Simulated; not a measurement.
# Direct or indirect: AlSe sheet (P-6m2)

```
Se Al
1.0
     6.53918    0.00000    0.00000
     3.26959    1.88770    0.00000
     0.00000    0.00000   19.92000
Se Al
2 2
Cartesian
  0.0000 0.0000 7.5012
  0.0000 0.0000 12.4188
  4.3595 0.0000 8.6667
  4.3595 0.0000 11.2533
```

Method: PBE, independent particles, without spin-orbit coupling, line width 0.05 eV (Gaussian). The band structure gives a fundamental gap of 2.01 eV. The spectrum of vertical transitions near the edge:

```json
{"E (eV)": "1.56", "absorbance (%), E ∥ xy": "0.00"}
{"E (eV)": "1.68", "absorbance (%), E ∥ xy": "0.00"}
{"E (eV)": "1.80", "absorbance (%), E ∥ xy": "0.00"}
{"E (eV)": "1.92", "absorbance (%), E ∥ xy": "0.00"}
{"E (eV)": "2.04", "absorbance (%), E ∥ xy": "0.00"}
{"E (eV)": "2.16", "absorbance (%), E ∥ xy": "0.00"}
{"E (eV)": "2.28", "absorbance (%), E ∥ xy": "0.00"}
{"E (eV)": "2.40", "absorbance (%), E ∥ xy": "0.00"}
{"E (eV)": "2.52", "absorbance (%), E ∥ xy": "0.00"}
{"E (eV)": "2.64", "absorbance (%), E ∥ xy": "1.69"}
{"E (eV)": "2.76", "absorbance (%), E ∥ xy": "4.17"}
{"E (eV)": "2.88", "absorbance (%), E ∥ xy": "4.49"}
{"E (eV)": "3.00", "absorbance (%), E ∥ xy": "5.51"}
{"E (eV)": "3.12", "absorbance (%), E ∥ xy": "18.63"}
{"E (eV)": "3.24", "absorbance (%), E ∥ xy": "9.95"}
{"E (eV)": "3.36", "absorbance (%), E ∥ xy": "2.08"}
{"E (eV)": "3.48", "absorbance (%), E ∥ xy": "2.15"}
{"E (eV)": "3.60", "absorbance (%), E ∥ xy": "3.37"}
{"E (eV)": "3.72", "absorbance (%), E ∥ xy": "3.23"}
{"E (eV)": "3.84", "absorbance (%), E ∥ xy": "3.17"}
```

Task: Is the gap direct or indirect, and about where do vertical transitions set in?

Result: Indirect, by the band path, whose least direct gap is 2.65 eV. The curves fit this: they stay near zero above 2.01 eV and rise only from about 2.7 eV, though a forbidden direct transition would look alike. Lines are broadened by 0.05 eV, which spreads the edge, and phonons, which would give weak absorption from the fundamental gap up, are left out.

Note: cells built here by substitution need not match a known phase.

Measured cost of the runs behind these results (PBE, AlSe, 4 atoms, k-mesh 14×14×1, cutoff 420 eV), all on 4 threads of Intel Xeon 6975P-C (Granite Rapids), shared host:

| run | dense mesh | wall time |
| --- | --- | --- |
| cell relaxation | – | 16 s |
| SCF and bands | – | 4.7 s |
| SCF and optical response | 24×24×1 | 59 s |

[Logs are printed without paths, hosts, clocks, repeated set-up lines and the standing remarks that a program may print on its own settings, such as how far it seeks lower states.]
